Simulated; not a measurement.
C2H2 (SMILES [C]=C) moved off its minimum; all values from the program, cores frozen in correlated methods.
(charge 0, multiplicity 1)
```xyz
4

C     -0.4072     0.0102     0.2068
C      0.7211    -0.1282    -0.2843
H     -0.5735     0.8018     0.9521
H     -1.2863    -0.5624    -0.2502
```

```tsv
level	largest force (eV/Å)	on atom	rms difference from CCSD(T)/aug-cc-pVTZ (eV/Å)	dipole (D)
HF/def2-TZVPP	5.33	C1	0.450	2.50
PBE/def2-TZVPP	5.12	C1	0.327	2.72
r2SCAN/def2-TZVPP	4.95	C1	0.424	2.73
B3LYP/def2-TZVPP	4.91	C1	0.452	2.64
wB97M-V/def2-TZVPP	4.96	C1	0.460	2.60
MP2/aug-cc-pVTZ	5.72	C1	0.172	2.65
CCSD(T)/aug-cc-pVTZ	6.01	C1	0.000	2.56
```

The differences count from one level among others, with limits of its own. Forces at CCSD(T)/aug-cc-pVTZ (eV/Å):

| atom | Fx | Fy | Fz |
|---|---|---|---|
| C1 | -5.840 | 0.310 | 1.376 |
| C2 | 4.648 | -0.685 | -1.974 |
| H3 | -0.051 | -0.411 | -0.190 |
| H4 | 1.243 | 0.786 | 0.789 |

Doubts at one or more of the structures used: a restricted determinant that unrestricted orbitals would lower (MP2/aug-cc-pVTZ, CCSD(T)/aug-cc-pVTZ).
